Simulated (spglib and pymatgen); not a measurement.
## TiBe$_{2}$ in Fd-3m

Space group Fd-3m, origin choice 1 (No. 227); a = 6.438 Å, b = 6.438 Å, c = 6.438 Å, α = 90.00°, β = 90.00°, γ = 90.00°

```
atom  site  symmetry       x       y       z
----  ----  --------  ------  ------  ------
Ti      8a      -43m  0.0000  0.0000  0.0000
Be     16d      .-3m  0.6250  0.6250  0.6250
```

Task: List all atoms of the conventional cell.

Result: 24 atoms, in fractional coordinates:

```
atom       x       y       z
----  ------  ------  ------
Ti    0.0000  0.0000  0.0000
Ti    0.0000  0.5000  0.5000
Ti    0.2500  0.2500  0.2500
Ti    0.2500  0.7500  0.7500
Ti    0.5000  0.0000  0.5000
Ti    0.5000  0.5000  0.0000
Ti    0.7500  0.2500  0.7500
Ti    0.7500  0.7500  0.2500
Be    0.1250  0.1250  0.6250
Be    0.1250  0.3750  0.8750
Be    0.1250  0.6250  0.1250
Be    0.1250  0.8750  0.3750
Be    0.3750  0.1250  0.8750
Be    0.3750  0.3750  0.6250
Be    0.3750  0.6250  0.3750
Be    0.3750  0.8750  0.1250
Be    0.6250  0.1250  0.1250
Be    0.6250  0.3750  0.3750
Be    0.6250  0.6250  0.6250
Be    0.6250  0.8750  0.8750
Be    0.8750  0.1250  0.3750
Be    0.8750  0.3750  0.1250
Be    0.8750  0.6250  0.8750
Be    0.8750  0.8750  0.6250
```

The structure is the DFT-relaxed one (GGA, GGA+U or r2SCAN) of Materials Project entry mp-2749. Analysis: spglib and pymatgen, 0.01 Å.
